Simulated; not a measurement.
A set of related cells and their work function (top / bottom face where they differ).

Cell A: a slab of TiN (rock salt, Fm-3m) cut along (111), 6 atoms, hexagonal cell of 3.00 Å (7.8 Å²), symmetry P3m1 within 0.02 Å, 5.9 Å thick under 16 Å of vacuum, in-plane vectors held at the crystal's; planes from bottom to top: (Ti | N) × 3; all atoms within 0.5 Å of the crystal's sites, in a cell too small to show a reconstruction; partly filled levels (a metallic host or states in the gap) with PBE; spin state with PBE: net moment 0.9 μB a cell, k-point mesh 11×11×1.
```xyz
6
Lattice="3.0030 0.0000 0.0000 1.5015 2.6007 0.0000 0.0000 0.0000 22.1298" Properties=species:S:1:pos:R:3 pbc="T T T"
Ti     0.0000     0.0000     8.0656
N      1.5015     0.8669     9.1942
Ti     3.0030     1.7338    10.4657
N      0.0000     0.0000    11.6017
Ti     1.5015     0.8669    13.1463
N      3.0030     1.7338    13.9159
```

Cell B: a slab of composition Ti3N3, 6 atoms, hexagonal cell of 3.16 Å (8.6 Å²), symmetry P3m1 within 0.02 Å, 5.6 Å thick under 16 Å of vacuum, in-plane vectors held at the given values, so it may be strained; planes from bottom to top: (Ti | N) × 3; a model cell; partly filled levels (a metallic host or states in the gap) with PBE; spin state with PBE: net moment 0.9 μB a cell, k-point mesh 11×11×1.
```xyz
6
Lattice="3.1600 0.0000 0.0000 -1.5800 2.7366 0.0000 0.0000 0.0000 21.9551" Properties=species:S:1:pos:R:3 pbc="T T T"
Ti     0.0000     0.0000     8.1088
N      1.5800     0.9122     9.1270
Ti     0.0000     1.8244    10.4006
N      0.0000     0.0000    11.4870
Ti     1.5800     0.9122    13.0411
N      0.0000     1.8244    13.7009
```

All numbers come from an electronic-structure code, plane waves with PAW, its PAW set soft_1, cutoff 420 eV, 500 eV for r2SCAN. The structures are at rest with PBE, within the held lattices; other levels are single points on them. Neutral cells; Fermi-Dirac smearing of at most 0.05 eV in the solids, energies taken to zero width. The lattices are those relaxed with PBE or held as stated, so at other levels the solids can be strained, which adds to the spread. No structure search was made; lower ones may exist. Spin states are those reached from the starting moments, not proven ground states. Values are for these cell sizes. A dispersion term ran beside these levels; it doesn't touch the electrons. Vacuum level less Fermi level; the slabs are metallic.

Question: Give the work function (top / bottom face where they differ) (eV) at the level PBE, cell by cell.

Answer: 
| cell | PBE |
|---|---|
| A | 7.13 / 4.48 |
| B | 6.37 / 4.23 |

With PBE the top face's value of A exceeds that of B by 0.76 eV.

Question: How do the other levels compare?

Answer: 
```tsv
system	r2SCAN
A	7.25 / 4.41
B	6.48 / 4.08
```

With r2SCAN the top face's value of A exceeds that of B by 0.77 eV.
